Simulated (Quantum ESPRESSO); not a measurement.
Quantum ESPRESSO run on Mg₂C₃ (P1, 10 atoms in the cell): self-consistent single point

Level of theory: LDA (PZ), GBRV 1.5 ultrasoft (LDA) pseudopotentials (plane waves; Quantum ESPRESSO).

The input file:

```fortran
&CONTROL
  calculation = 'scf'
  prefix = 'scf'
  outdir = './work'
  pseudo_dir = './'
  tprnfor = .true.
  tstress = .true.
/
&SYSTEM
  ibrav = 0
  celldm(1) = 9.9994857885
  nat = 10
  ntyp = 2
  ecutwfc = 40
  ecutrho = 200
  occupations = 'fixed'
  nbnd = 36
/
&ELECTRONS
  conv_thr = 1e-10
  mixing_beta = 0.5
/
ATOMIC_SPECIES
Mg    24.3050  mg_lda_v1.4.uspp.F.UPF
C     12.0110  c_lda_v1.2.uspp.F.UPF
ATOMIC_POSITIONS {crystal}
Mg    0.8980200000    0.2179980000    0.5184900000
Mg    0.0905370000    0.7937340000    0.4706760000
Mg    0.4042960000    0.2834230000   -0.0196910000
Mg    0.6094590000    0.7333040000    0.0153210000
C     0.7052040000    0.8797670000    0.5083790000
C     0.2769630000    0.0860370000    0.5216850000
C     0.1977770000    0.6288170000    0.0190960000
C     0.7928610000    0.3736770000    0.0360570000
C     0.0169420000    0.4937160000   -0.0208220000
C     0.5079430000    0.0095270000    0.4508080000
K_POINTS {automatic}
4 3 5  0 0 0
CELL_PARAMETERS {alat}
   1.0000000000     0.0000000000     0.0000000000
   0.0000000000     1.2185448360     0.0000000000
   0.0000000000     0.0000000000     0.7072077861
```

Output (repeated stretches shortened):

```
     G-vector sticks info
     --------------------
     sticks:   dense  smooth     PW     G-vecs:    dense   smooth      PW
     Sum        1939    1549    455                41177    29457    4629

     bravais-lattice index     =            0
     lattice parameter (alat)  =       9.9995  a.u.
     unit-cell volume          =     861.6315 (a.u.)^3
     number of atoms/cell      =           10
     number of atomic types    =            2
     number of electrons       =        64.00
     number of Kohn-Sham states=           36
     kinetic-energy cutoff     =      40.0000  Ry
     charge density cutoff     =     200.0000  Ry
     scf convergence threshold =      1.0E-10
     mixing beta               =       0.5000
     number of iterations used =            8  plain     mixing
     Exchange-correlation= SLA  PZ   NOGX NOGC
                           (   1   1   0   0   0   0   0)

     crystal axes: (cart. coord. in units of alat)
               a(1) = (   1.000000   0.000000   0.000000 )
               a(2) = (   0.000000   1.218545   0.000000 )
               a(3) = (   0.000000   0.000000   0.707208 )

     reciprocal axes: (cart. coord. in units 2 pi/alat)
               b(1) = (  1.000000  0.000000  0.000000 )
               b(2) = (  0.000000  0.820651  0.000000 )
               b(3) = (  0.000000  0.000000  1.414012 )

     ./mg_lda_v1.4.uspp.F.UPF
     Pseudo is Ultrasoft, Zval = 10.0
     Using radial grid of  821 points,  7 beta functions with:
     Q(r) pseudized with  8 coefficients,  rinner =    1.200   1.200   1.200
                                                       1.200   1.200

     ./c_lda_v1.2.uspp.F.UPF
     Pseudo is Ultrasoft + core correction, Zval =  4.0
     Using radial grid of  721 points,  4 beta functions with:
     Q(r) pseudized with  8 coefficients,  rinner =    1.100   1.100   1.100

     atomic species   valence    mass     pseudopotential
     Mg               10.00    24.30500     Mg( 1.00)
     C                 4.00    12.01100     C ( 1.00)

     No symmetry found

   Cartesian axes

     site n.     atom                  positions (alat units)
         1        Mg     tau(   1) = (   0.8980200   0.2656403   0.3666802  )
         2        Mg     tau(   2) = (   0.0905370   0.9672005   0.3328657  )
         3        Mg     tau(   3) = (   0.4042960   0.3453636  -0.0139256  )
         4        Mg     tau(   4) = (   0.6094590   0.8935638   0.0108351  )
         5        C      tau(   5) = (   0.7052040   1.0720355   0.3595296  )
         6        C      tau(   6) = (   0.2769630   0.1048399   0.3689397  )
         7        C      tau(   7) = (   0.1977770   0.7662417   0.0135048  )
         8        C      tau(   8) = (   0.7928610   0.4553422   0.0254998  )
         9        C      tau(   9) = (   0.0169420   0.6016151  -0.0147255  )
        10        C      tau(  10) = (   0.5079430   0.0116091   0.3188149  )

     number of k points=    31
                       cart. coord. in units 2pi/alat
        k(    1) = (   0.0000000   0.0000000   0.0000000), wk =   0.0333333
        k(    2) = (   0.0000000   0.0000000   0.2828023), wk =   0.0666667
        k(    3) = (   0.0000000   0.0000000   0.5656046), wk =   0.0666667
   [... 28 lines left out ...]

     Dense  grid:    41177 G-vectors     FFT dimensions: (  45,  60,  32)

     Smooth grid:    29457 G-vectors     FFT dimensions: (  45,  50,  30)

     Initial potential from superposition of free atoms

     starting charge      62.7990, renormalised to      64.0000

     Self-consistent Calculation

     iteration #  1     ecut=    40.00 Ry     beta= 0.50
     Davidson diagonalization with overlap
     ethr =  1.00E-02,  avg # of iterations =  2.1

     total energy              =    -568.62727789 Ry
     estimated scf accuracy    <       2.18417504 Ry

     iteration #  2     ecut=    40.00 Ry     beta= 0.50
     Davidson diagonalization with overlap
     ethr =  3.41E-03,  avg # of iterations =  2.0

     total energy              =    -569.16649253 Ry
     estimated scf accuracy    <       0.14558331 Ry

     iteration #  3     ecut=    40.00 Ry     beta= 0.50
     Davidson diagonalization with overlap
     ethr =  2.27E-04,  avg # of iterations =  3.9

     total energy              =    -569.18016802 Ry
     estimated scf accuracy    <       0.02762401 Ry

   [... 9 blocks of this kind left out ...]

     iteration # 13     ecut=    40.00 Ry     beta= 0.50
     Davidson diagonalization with overlap
     ethr =  3.18E-12,  avg # of iterations =  2.0

     total energy              =    -569.18397318 Ry
     estimated scf accuracy    <          2.3E-10 Ry

     iteration # 14     ecut=    40.00 Ry     beta= 0.50
     Davidson diagonalization with overlap
     ethr =  3.67E-13,  avg # of iterations =  2.7

     End of self-consistent calculation

          k = 0.0000 0.0000 0.0000 (  3691 PWs)   bands (ev):

   -68.5695 -68.2130 -67.9242 -67.9148 -36.0357 -36.0117 -35.9736 -35.6908
   -35.6416 -35.6309 -35.4094 -35.3831 -35.3609 -35.3588 -35.3420 -35.3405
    -9.3878  -8.9268  -5.7289  -5.5390  -0.3699  -0.0662   0.4539   0.9509
     1.6111   2.1857   2.5010   2.9399   3.4830   5.2136   5.8285   6.0049
     8.1522   8.6171   9.3222  10.2651

          k = 0.0000 0.0000 0.2828 (  3672 PWs)   bands (ev):

   -68.5695 -68.2130 -67.9242 -67.9148 -36.0357 -36.0126 -35.9736 -35.6907
   -35.6415 -35.6321 -35.4093 -35.3831 -35.3616 -35.3592 -35.3432 -35.3405
    -9.2823  -8.8862  -5.6681  -5.4726  -0.3004   0.0111   0.3736   1.0384
     1.1816   1.8072   2.5184   2.8468   3.5881   5.1043   5.2306   5.4699
     8.1518   8.4797   9.6387  10.2520

   [... 29 blocks of this kind left out ...]

     highest occupied, lowest unoccupied level (ev):     6.0049    7.3508

!    total energy              =    -569.18397318 Ry
     estimated scf accuracy    <          7.2E-11 Ry

     The total energy is the sum of the following terms:
     one-electron contribution =    -416.81604535 Ry
     hartree contribution      =     213.82958843 Ry
     xc contribution           =     -87.27760764 Ry
     ewald contribution        =    -278.91990862 Ry

     convergence has been achieved in  14 iterations

     Forces acting on atoms (cartesian axes, Ry/au):

     atom    1 type  1   force =     0.00073059   -0.01479201    0.00549955
     atom    2 type  1   force =     0.00356407   -0.00430474    0.03590798
     atom    3 type  1   force =    -0.00756386    0.00464582    0.01241609
     atom    4 type  1   force =    -0.00914618   -0.04071386   -0.01750589
     atom    5 type  2   force =    -0.01456438    0.05374758   -0.03911744
     atom    6 type  2   force =     0.05603559    0.06316028   -0.05276235
     atom    7 type  2   force =     0.05065906   -0.01618015   -0.06165587
     atom    8 type  2   force =     0.10447140    0.07473264   -0.06328564
     atom    9 type  2   force =    -0.14997880   -0.04974152    0.07358473
     atom   10 type  2   force =    -0.03420749   -0.07055404    0.10691885

     Total force =     0.305763     Total SCF correction =     0.000019

          total   stress  (Ry/bohr**3)                   (kbar)     P=      -51.24
  -0.00050241  -0.00006886   0.00007608          -73.91      -10.13       11.19
  -0.00006886  -0.00035388   0.00017724          -10.13      -52.06       26.07
   0.00007608   0.00017724  -0.00018876           11.19       26.07      -27.77

   JOB DONE.
```

The run converged in 14 iterations.

The starting cell comes from a database of computed structures (which also holds hypothetical and non-ambient phases and stackings), without a prior relaxation at this level. Its atoms were displaced at random from the sites of space group no. 58. With a pressure of about -5 GPa the cell is away from its equilibrium volume at this level. Forces in this geometry exceed 1 eV/Å. Another mesh or the band path of this cell gives a smaller gap, so this value is not converged in the mesh.

Cost on one core of a shared machine: roughly 2 min.
